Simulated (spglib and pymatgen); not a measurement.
```
Ba3Ta2CoO9
1.0
    5.75180     0.00000     0.00000
   -2.87590     4.98120     0.00000
    0.00000     0.00000     7.08185
Ba Ta Co O
3 2 1 9
Direct
  0.00000   0.00000   0.00000
  0.33333   0.66667   0.66089
  0.66667   0.33333   0.33911
  0.33333   0.66667   0.17784
  0.66667   0.33333   0.82216
  0.00000   0.00000   0.50000
  0.17016   0.82984   0.32678
  0.82984   0.17016   0.67322
  0.17016   0.34032   0.32678
  0.82984   0.65968   0.67322
  0.65968   0.82984   0.32678
  0.34032   0.17016   0.67322
  0.50000   0.00000   0.00000
  0.00000   0.50000   0.00000
  0.50000   0.50000   0.00000
```

Task: Give the reciprocal lattice vectors (with 2π) and the volume of the Brillouin zone.

Result: rows in 1/Å:
```
1.0924  0.6307  0.0000
0.0000  1.2614  0.0000
0.0000  0.0000  0.8872
```

Zone volume 1.223 Å⁻³.

Task: How many irreducible k-points remain of a Γ-centred 6×6×4 mesh, with time reversal?

Result: 24 of 144.

The structure is the DFT-relaxed one (GGA, GGA+U or r2SCAN) of Materials Project entry mp-1214485. Analysis: spglib and pymatgen, 0.01 Å.
